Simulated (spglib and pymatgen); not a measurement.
Simulated powder pattern, Fe Kα, λ = 1.93735 Å (kinematic, ideal powder, no thermal factors, no anomalous dispersion; the 14 strongest lines at most, above 1 %, up to 2θ = 90°):

```tsv
2θ (°)	I/Imax (%)
32.11	12
38.91	9.7
40.32	100
41.28	67
43.37	17
44.73	30
48.57	55
53.32	26
53.49	37
54.52	14
68.15	18
78.80	12
80.70	13
85.08	13
```

Q: Pick the candidate that matches the pattern.
A. Nd5(In2Pt)2, Pbam (No. 55), a = 8.2643 Å, b = 18.6332 Å, c = 3.7846 Å, α = β = γ = 90.00°
B. NdAl7Au3, R-3c, hexagonal axes (No. 167), a = b = 8.1058 Å, c = 21.0726 Å, α = β = 90.00°, γ = 120.00°
C. Nd(In2Au)2, Pnma (No. 62), a = 18.9334 Å, b = 4.7106 Å, c = 7.5394 Å, α = β = γ = 90.00°
D. NdInCo2, Pmma (No. 51), a = 5.0976 Å, b = 4.0746 Å, c = 7.2324 Å, α = β = γ = 90.00°

A: C, Nd(In2Au)2, Pnma (No. 62), a = 18.9334 Å, b = 4.7106 Å, c = 7.5394 Å, α = β = γ = 90.00°

Other candidates: Nd5(In2Pt)2, DFT-relaxed, Materials Project mp-1210100; NdAl7Au3, DFT-relaxed, Materials Project mp-16622; NdInCo2, DFT-relaxed, Materials Project mp-1078606.

The structure is the DFT-relaxed one (GGA, GGA+U or r2SCAN) of Materials Project entry mp-607126. Analysis: spglib and pymatgen, 0.01 Å.
